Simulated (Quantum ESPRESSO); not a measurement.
Worked example: self-consistent single point of CsBr (Pm-3m, 2 atoms in the cell) in Quantum ESPRESSO.

Level of theory: Wu-Cohen GGA, PseudoDojo standard norm-conserving (PBE) pseudopotentials (plane waves; Quantum ESPRESSO).

```yaml
crystal:
  lattice:
    - [4.32562, 0.00000, 0.00000]
    - [0.00000, 4.32562, 0.00000]
    - [0.00000, 0.00000, 4.32562]
  atoms:
    - { symbol: Cs, position: [0.00000, 0.00000, 0.00000] }
    - { symbol: Br, position: [0.50000, 0.50000, 0.50000] }
```

Reference input (self-consistent single point, DFT, revPBE, plane waves, PseudoDojo standard norm-conserving (PBE) pseudopotentials): ecutwfc = 50 Ry; occupations = smearing; smearing = gaussian; degauss = 0.000734986 Ry; input_dft = revpbe; potentials = {Cs: Cs.upf, Br: Br.upf}; K_POINTS = automatic 6 6 6 0 0 0; conv_thr = 1e-08 Ry; mixing_beta = 0.4. This run's input differs from it in these lines:

```diff
@@ -16,3 +16,3 @@
    degauss = 0.000734986
-   input_dft = 'revpbe'
+   input_dft = 'wc'
 /
```

Output (repeated stretches shortened):

```
     Self-consistent Calculation

     iteration #  1     ecut=    50.00 Ry     beta= 0.40

     Threshold (ethr) on eigenvalues was too large:
     Diagonalizing with lowered threshold

     total energy              =     -78.33448558 Ry
     estimated scf accuracy    <       0.04580997 Ry

     iteration #  2     ecut=    50.00 Ry     beta= 0.40

     total energy              =     -78.34058553 Ry
     estimated scf accuracy    <       0.00369361 Ry

     iteration #  3     ecut=    50.00 Ry     beta= 0.40

     total energy              =     -78.34120384 Ry
     estimated scf accuracy    <       0.00077705 Ry

   [... 3 blocks of this kind left out ...]

     iteration #  7     ecut=    50.00 Ry     beta= 0.40

     total energy              =     -78.34135457 Ry
     estimated scf accuracy    <       0.00000003 Ry

     iteration #  8     ecut=    50.00 Ry     beta= 0.40
     End of self-consistent calculation

     the Fermi energy is     4.6747 ev

!    total energy              =     -78.34135460 Ry
     estimated scf accuracy    <          9.7E-09 Ry
     smearing contrib. (-TS)   =      -0.00000000 Ry
     internal energy E=F+TS    =     -78.34135460 Ry

     convergence has been achieved in   8 iterations

     Forces acting on atoms (cartesian axes, Ry/au):

     atom    1 type  1   force =     0.00000000    0.00000000    0.00000000
     atom    2 type  2   force =     0.00000000    0.00000000    0.00000000

     Total force =     0.000000     Total SCF correction =     0.000000

          total   stress  (Ry/bohr**3)                   (kbar)     P=       -7.79
  -0.00005297   0.00000000   0.00000000           -7.79        0.00        0.00
   0.00000000  -0.00005297   0.00000000            0.00       -7.79        0.00
   0.00000000   0.00000000  -0.00005297            0.00        0.00       -7.79

   JOB DONE.
```

The run converged in 8 iterations. Against the reference run the pressure goes from 1.73 to -0.78 GPa and the gap on the mesh goes from 4.652 to 4.258 eV.

The starting cell comes from a database of computed structures (which also holds hypothetical and non-ambient phases and stackings), without a prior relaxation at this level.
